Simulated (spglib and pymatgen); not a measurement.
Space group R-3c, hexagonal axes (No. 167); a = b = 9.7371 Å, c = 11.2533 Å, α = β = 90.00°, γ = 120.00°

```tsv
atom	site	symmetry	x	y	z
Sr	18e	.2	0.3647	0.3647	0.2500
Mg	6a	32	0.0000	0.0000	0.2500
Pt	6b	-3.	0.0000	0.0000	0.0000
O	36f	1	0.1728	0.1515	0.1161
```

Task: Decompose the zone-centre vibrations into irreducible representations and say which are IR or Raman active.

Result: Point group -3m, 22 atoms in the primitive cell, 66 modes. Γ = 4A1g + 6A2g + 10Eg + 5A1u + 7A2u + 12Eu. Acoustic: A2u + Eu. IR active: 6A2u + 11Eu. Raman active: 4A1g + 10Eg. Silent: 6A2g + 5A1u. (Labels as in phonopy's character tables, standard setting.)

Coordinates from mp-6064 of the Materials Project (computed, not measured). Worked out with spglib and pymatgen to 0.01 Å.
